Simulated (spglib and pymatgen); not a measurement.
Space group Cmmm (No. 65); a = 4.1516 Å, b = 5.3607 Å, c = 5.4535 Å, α = β = γ = 90.00°

| atom | site | symmetry | x | y | z |
|---|---|---|---|---|---|
| Sb | 2c | mmm | 0.0000 | 0.5000 | 0.5000 |
| Pb | 2a | mmm | 0.0000 | 0.0000 | 0.0000 |

**Question.** Which lines does a powder of this crystal give with Cu Kα radiation (λ = 1.54184 Å)?

**Answer.** Simulated powder pattern, Cu Kα, λ = 1.54184 Å (kinematic, ideal powder, no thermal factors, no anomalous dispersion; the 30 strongest lines at most, above 1 %, up to 2θ = 90°):

```json
[
 {"2θ (°)": "16.25", "I/Imax (%)": "7.3", "hkl": "(001)"},
 {"2θ (°)": "27.17", "I/Imax (%)": "4.7", "hkl": "(110)"},
 {"2θ (°)": "31.82", "I/Imax (%)": "100", "hkl": "(111)"},
 {"2θ (°)": "32.85", "I/Imax (%)": "23", "hkl": "(002)"},
 {"2θ (°)": "33.43", "I/Imax (%)": "22", "hkl": "(020)"},
 {"2θ (°)": "37.38", "I/Imax (%)": "2.2", "hkl": "(021)"},
 {"2θ (°)": "43.13", "I/Imax (%)": "3.0", "hkl": "(112)"},
 {"2θ (°)": "43.60", "I/Imax (%)": "11", "hkl": "(200)"},
 {"2θ (°)": "46.83", "I/Imax (%)": "1.2", "hkl": "(201)"},
 {"2θ (°)": "47.57", "I/Imax (%)": "17", "hkl": "(022)"},
 {"2θ (°)": "55.65", "I/Imax (%)": "10", "hkl": "(202)"},
 {"2θ (°)": "56.03", "I/Imax (%)": "11", "hkl": "(220)+(130)"},
 {"2θ (°)": "58.00", "I/Imax (%)": "18", "hkl": "(113)"},
 {"2θ (°)": "58.75", "I/Imax (%)": "19", "hkl": "(131)+(221)"},
 {"2θ (°)": "66.49", "I/Imax (%)": "13", "hkl": "(222)+(132)"},
 {"2θ (°)": "68.87", "I/Imax (%)": "2.8", "hkl": "(004)"},
 {"2θ (°)": "70.23", "I/Imax (%)": "2.6", "hkl": "(040)"},
 {"2θ (°)": "72.66", "I/Imax (%)": "9.5", "hkl": "(311)"},
 {"2θ (°)": "78.52", "I/Imax (%)": "8.4", "hkl": "(133)+(223)"},
 {"2θ (°)": "78.75", "I/Imax (%)": "3.9", "hkl": "(024)"},
 {"2θ (°)": "79.73", "I/Imax (%)": "3.7", "hkl": "(042)"},
 {"2θ (°)": "85.14", "I/Imax (%)": "3.2", "hkl": "(204)"},
 {"2θ (°)": "86.43", "I/Imax (%)": "3.1", "hkl": "(240)"}
]
```

The structure is the DFT-relaxed one (GGA, GGA+U or r2SCAN) of Materials Project entry mp-1219460. Analysis: spglib and pymatgen, 0.01 Å.
